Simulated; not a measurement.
Space group F-43m (No. 216); a = b = c = 4.6124 Å, α = β = γ = 90.00°

```tsv
atom	site	symmetry	x	y	z
O	4d	-43m	0.7500	0.7500	0.7500
Mg	4a	-43m	0.0000	0.0000	0.0000
```

All Mg atoms are moved by 0.15 Å along [100], the rest is kept.

Q: Which space group has the crystal after this change?

A: Orthorhombic, point group mm2 (order 4, from 24), Pearson symbol oI4. Geometry alone; nothing is said of energy. Sites in one of the equivalent settings:

Space group Imm2 (No. 44); a = b = 3.2615 Å, c = 4.6124 Å, α = β = γ = 90.00°

```csv
atom,site,symmetry,x,y,z
O,2b,mm2,0.0000,0.5000,0.2500
Mg,2a,mm2,0.0000,0.0000,0.0325
```

Cell and atoms are relaxed ones (PBE, not spin-polarised, no dispersion term). This is a model phase: the elements were set into a structure type, and it need not exist. By spglib and pymatgen, symprec 0.01 Å.
